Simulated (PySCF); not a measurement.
Gas-phase reaction: 3 C3H4 (propyne) + 5 SiH4 → 3 H2CSiH2 + 2 (CH3)3SiH

Method: PySCF energies (xtb for GFN2) plus ideal-gas RRHO corrections (1 bar). † marks an energy on the PBE0/def2-TZVP geometry and frequencies; other levels use their own. MP2 and CCSD(T) freeze the core. All species are closed-shell singlets. H2CSiH2: computed as isolated molecules; such fragments, hydroxides, amides, oligomers or adducts are transient or little studied in the gas. MP2 isn't extrapolated to the basis-set limit. CCSD(T) isn't extrapolated to the basis-set limit.

```
level              ΔH°(298 K), kJ
-----------------  --------------
CCSD(T)/def2-SVP†            -350
GFN2-xTB                       86
MP2/def2-SVP†                   …
PBE0/def2-SVP†                  …
r2SCAN/def2-TZVP†            -478
```

Fill in the missing entries.


- MP2/def2-SVP†, ΔH°(298 K), kJ: -359
- PBE0/def2-SVP†, ΔH°(298 K), kJ: -464
